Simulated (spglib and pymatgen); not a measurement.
InTeCl in P2₁/c

Space group P2₁/c (No. 14); a = 7.622 Å, b = 14.293 Å, c = 7.203 Å, α = 90.00°, β = 93.09°, γ = 90.00°

```csv
atom,site,symmetry,x,y,z
In,4e,1,0.2038,0.4765,0.3704
In,4e,1,0.1791,0.1895,0.3704
Te,4e,1,0.1542,0.0014,0.2582
Te,4e,1,0.3889,0.3281,0.2204
Cl,4e,1,0.9368,0.2345,0.0149
Cl,4e,1,0.6086,0.1013,0.2231
```

Question: List all atoms of the conventional cell.

Answer: 24 atoms, in fractional coordinates:

```tsv
atom	x	y	z
In	0.2038	0.0235	0.8704
In	0.2038	0.4765	0.3704
In	0.7962	0.5235	0.6296
In	0.7962	0.9765	0.1296
In	0.1791	0.1895	0.3704
In	0.1791	0.3105	0.8704
In	0.8209	0.6895	0.1296
In	0.8209	0.8105	0.6296
Te	0.1542	0.0014	0.2582
Te	0.1542	0.4986	0.7582
Te	0.8458	0.5014	0.2418
Te	0.8458	0.9986	0.7418
Te	0.3889	0.1719	0.7204
Te	0.3889	0.3281	0.2204
Te	0.6111	0.6719	0.7796
Te	0.6111	0.8281	0.2796
Cl	0.0632	0.7345	0.4851
Cl	0.0632	0.7655	0.9851
Cl	0.9368	0.2345	0.0149
Cl	0.9368	0.2655	0.5149
Cl	0.3914	0.6013	0.2769
Cl	0.3914	0.8987	0.7769
Cl	0.6086	0.1013	0.2231
Cl	0.6086	0.3987	0.7231
```

Coordinates from mp-504630 of the Materials Project (computed, not measured). Analysis: spglib and pymatgen, 0.01 Å.
